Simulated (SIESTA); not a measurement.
**What a tighter setting buys: kgrid.MonkhorstPack, AlAgP2Se6 (C2, 10 atoms in the cell)**

Cell: a = 6.4309 Å, b = 6.4309 Å, c = 7.3862 Å, α = 98.02°, β = 98.02°, γ = 120.04°.

Computed with LDA PW92, numerical atomic orbitals TZP, PseudoDojo LDA standard norm-conserving potentials (rewritten from UPF to PSML) (SIESTA).

Base settings: XC.functional = LDA; XC.authors = PW92; potentials = PseudoDojo LDA standard; PAO.BasisSize = TZP; PAO.EnergyShift = 0.005 Ry; MeshCutoff = 300 Ry; kgrid.MonkhorstPack = 3 3 2; OccupationFunction = FD; ElectronicTemperature = 232.09 K; MaxSCFIterations = 150.

Misses are taken against the tightest run, 12 12 9, which need not be fully converged itself. The energy is the free energy per atom.

Core times come from one kind of shared machine and are given to one figure; runs under 30 s give none.

The starting cell comes from a database of computed structures (which also holds hypothetical and non-ambient phases and stackings), without a prior relaxation at this level. Values carry the incompleteness of an atom-centred basis.

```
kgrid.MonkhorstPack  energy less reference (meV/atom)  pressure less reference (GPa)  largest difference in the force on any atom (eV/Å)  core time / reference (rough)
-------------------  --------------------------------  -----------------------------  --------------------------------------------------  -----------------------------
1 1 1                                          283.71                           1.37                                               1.086                            0.2
2 2 1                                           62.09                           0.51                                               0.316                            0.2
2 2 2                                           29.36                           0.16                                               0.127                            0.2
3 3 2                                            1.13                          -0.03                                               0.016                            0.2
4 4 3                                            0.62                           0.00                                               0.006                            0.2
5 5 4                                            0.14                           0.00                                               0.002                            0.3
6 6 5                                            0.03                           0.00                                               0.000                            0.3
7 7 5                                            0.01                           0.00                                               0.000                            0.4
8 8 6                                            0.00                           0.00                                               0.000                            0.5
10 10 8                                          0.00                           0.00                                               0.000                            0.8
12 12 9                                          0.00                           0.00                                               0.000                              1
```

Coarsest setting among those run that, with all tighter ones, holds the energy within 10 meV/atom of the reference: 3 3 2, off by 1.1 meV/atom; it needs about 0.2 of the reference's time.

The step from 2 2 1 to 7 7 5: it takes the miss in the energy from 62 to 0.01 meV/atom, for roughly 2 times the time.
